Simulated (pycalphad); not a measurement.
Computed with pycalphad from the COST 507 light-alloy database (1999), at 1 atm. The database dates from 1999; later assessments differ in places, in temperatures and in the compounds included. Phase fractions are per mole of atoms.

### Question
Give the equilibrium state of Sn-34.35Zn (at.%) at 500 K.

### Answer
```
T = 500.00 K, P = 101325 Pa, N = 1 mol of atoms
G = -25919 J/mol, H = 12771 J/mol, S = 77.38 J/(mol K)  (SER reference)
chemical potentials (J/mol): Sn -27820, Zn -22287
phase             fraction      x(Sn)      x(Zn)
LIQUID              0.8060     0.8143     0.1857
HCP_ZN              0.1940   0.000706     0.9993
```

### Question
Give the equilibrium state of Sn-34.35Zn (at.%) at 325 K.

### Answer
BCT_A5, fraction 0.658, with 0.19 Zn at.%; HCP_ZN, fraction 0.342, with >99.99 Zn at.%.

HCP_ZN is hcp (Zn); BCT_A5 is bct (Sn).
